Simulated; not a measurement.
Input and output of a self-consistent single point for MgI2 (P3m1, 3 atoms in the cell) (unnamed code).

Computed with PBE (plane waves, PAW; the unnamed code).

The change in words: lattice scaled by 0.98; kpoints.mp_grid.grid: 7 7 4 → 18 18 10. Reference geometry:
```yaml
crystal:
  lattice:
    - [2.08537, -3.61198, 0.00000]
    - [2.08537, 3.61198, 0.00000]
    - [0.00000, 0.00000, 6.89430]
  atoms:
    - { symbol: Mg, position: [0.00000, 0.00000, 0.00725] }
    - { symbol: I, position: [0.33333, 0.66667, 0.24200] }
    - { symbol: I, position: [0.66667, 0.33333, 0.75800] }
```

Reference input (self-consistent single point, DFT, PBE, plane waves, default PAW files): basis.ecutwfc = 30.9 Ry; kpoints.mp_grid.grid = 7 7 4; hamiltonian.xc = pbe; hamiltonian.pseudopotentials = {kind: paw} (the program's default PAW files); scf.occupations.method = fermi_dirac; scf.occupations.width = 0.0007 Ry. This run's input differs from it in these lines:

Input for the unnamed code:
```diff
@@ -3,9 +3,9 @@
   lattice:
-    - [2.085375, -3.611975, 0.000000]
-    - [2.085375, 3.611975, 0.000000]
-    - [0.000000, 0.000000, 6.894300]
+    - [2.043667, -3.539736, 0.000000]
+    - [2.043667, 3.539736, 0.000000]
+    - [0.000000, 0.000000, 6.756414]
   atoms:
-    - { symbol: Mg, position_ang: [0.000000, 0.000000, 0.049997] }
-    - { symbol: I, position_ang: [2.085375, 1.203994, 1.668421] }
-    - { symbol: I, position_ang: [2.085375, -1.203994, 5.225879] }
+    - { symbol: Mg, position_ang: [0.000000, 0.000000, 0.048998] }
+    - { symbol: I, position_ang: [2.043667, 1.179914, 1.635052] }
+    - { symbol: I, position_ang: [2.043667, -1.179914, 5.121362] }
 basis:
@@ -13,3 +13,3 @@
 kpoints:
-  mp_grid: { grid: [7, 7, 4] }
+  mp_grid: { grid: [18, 18, 10] }
 hamiltonian:
```

Output, abridged:

```
SCF iter   1: F=—  HF=-16952.708566 eV  |F-HF|=—  |Δ(HF+E_count)|=         —  Δρ=7.18e-4  dr2=2.42e-4  ethr=1.77e-3  ⟨swp⟩=8.5  Hψ=46104  notcnv=0
all-band conjugate gradients solve this SCF's bands
preconditioner: auto → Resta (q_TF=auto, 2.388 Å⁻¹)
SCF iter   2: F=—  HF=-16952.707858 eV  |F-HF|=—  |Δ(HF+E_count)|=   7.08e-4  Δρ=5.16e-4  dr2=4.48e-4  ethr=5.51e-7  ⟨swp⟩=3.0  Hψ=23194  notcnv=0  defer=330
   [... lines left out ...]
SCF iter   4: F=—  HF=-16952.707852 eV  |F-HF|=—  |Δ(HF+E_count)|=   4.10e-5  Δρ=8.30e-5  dr2=9.45e-6  ethr=2.93e-7  ⟨swp⟩=3.0  Hψ=18910  notcnv=0  defer=330
SCF iter   5: F=—  HF=-16952.707856 eV  |F-HF|=—  |Δ(HF+E_count)|=   4.12e-6  Δρ=4.23e-5  dr2=3.34e-6  ethr=2.15e-8  ⟨swp⟩=3.0  Hψ=16457  notcnv=0  defer=330
SCF iter   6: F=—  HF=-16952.707855 eV  |F-HF|=—  |Δ(HF+E_count)|=   7.39e-7  Δρ=1.23e-5  dr2=2.47e-7  ethr=7.60e-9  ⟨swp⟩=3.0  Hψ=15771  notcnv=0  defer=330
SCF iter   7: F=-16952.707855 eV  HF=-16952.707855 eV  |F-HF|=1.35e-9  |Δ(HF+E_count)|=   1.15e-8  Δρ=2.60e-6  dr2=1.00e-8  ethr=2.27e-10  ⟨swp⟩=9.9  Hψ=40579  notcnv=0
SCF 1 converged in 7 iterations: F = -16952.707855 eV  dr2 = 1.00e-8
Free energy (F): -16952.707855 eV
Internal energy: -16952.707855 eV  (E = F + TS)
E sigma→0 (E₀):  -16952.707855 eV
Fermi energy:    7.277988 eV
--- Forces (eV/Å), atoms counted from 1 ---
  atom   1  Mg     0.00000000    -0.00000000    -0.31016844
  atom   2  I     -0.00000000     0.00000000     0.45797752
  atom   3  I      0.00000000    -0.00000000    -0.14781490
--- Stress (GPa, compression-positive) ---
        3.018656       0.000000      -0.000000
        0.000000       3.018656       0.000000
       -0.000000       0.000000       3.185405
  P = ⅓ Tr σ = 3.0742 GPa (30.742 kbar)
  The stress holds the Pulay correction. Without it, at fixed plane waves, as pw.x and ABINIT print it: P = 3.0599 GPa
```

The run converged in 7 iterations. Against the reference run the free energy rises by 24.5 meV/atom, the pressure goes from 0.90 to 3.07 GPa, the largest force goes from 0.274 to 0.458 eV/Å and the gap on the mesh hardly changes (3.529 to 3.533 eV).

The starting cell has typed, rounded lattice constants, without a prior relaxation at this level. Its lattice was rescaled by up to half a per cent. One atom was moved a little off its site on purpose. For this run, on top of that: lattice scaled by 0.98. Spin-orbit coupling is off. With a pressure of about 3 GPa the cell is away from its equilibrium volume at this level. The unnamed code's pressure includes its estimate of the finite-basis (Pulay) stress.

Cost on one core of a shared machine: roughly 70 s.
